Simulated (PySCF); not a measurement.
Gas-phase reaction: GaCl2 + 2 HCl → GaH2Cl + 3 Cl

Computed with PySCF (xtb for GFN2) and rigid-rotor harmonic-oscillator thermochemistry at 1 bar. † marks an energy on the PBE0/def2-TZVP geometry and frequencies; other levels use their own. MP2 freezes the core. 6-31G* has spherical d functions here. Open shells (unrestricted): GaCl2 (multiplicity 2), Cl (multiplicity 2, electronic degeneracy 6); the rest are closed-shell singlets. GFN2 has no spin-polarisation term. Spin-orbit splitting is ignored; it lowers the true energy and changes the entropy of Cl. B3LYP is the form with VWN-RPA correlation. Ga: all electrons, no relativistic terms. GaCl2, GaH2Cl: computed as isolated molecules; such fragments, hydroxides, amides, oligomers or adducts are transient or little studied in the gas. MP2 isn't extrapolated to the basis-set limit; its ΔH°(298 K) is 592.4 kJ in def2-SVP and 654.6 kJ in def2-TZVPP. The harmonic model lacks anharmonicity and excited electronic states, which grow with temperature; levels with a mode under 35 cm⁻¹ are left out. Soft modes under 120 cm⁻¹ make the harmonic entropy rough for GaCl2.

```
level               ΔE electronic, kJ  ΔH°(298 K), kJ  ΔS°(298 K), J/K  ΔG°(1000 K), kJ
------------------  -----------------  --------------  ---------------  ---------------
B3LYP/6-31G*                      582             578               92              483
GFN2-xTB                          653             650               90              555
HF/6-31G*                         392             387               94              289
M06-2X/def2-TZVP†                 659             655               93              558
MP2/def2-TZVPP†                   658             655               93              557
ωB97X-V/def2-TZVP†                627             624               93              526
```
ΔH° is lowest at HF/6-31G* and highest at M06-2X/def2-TZVP†. No reference value is set beside these.
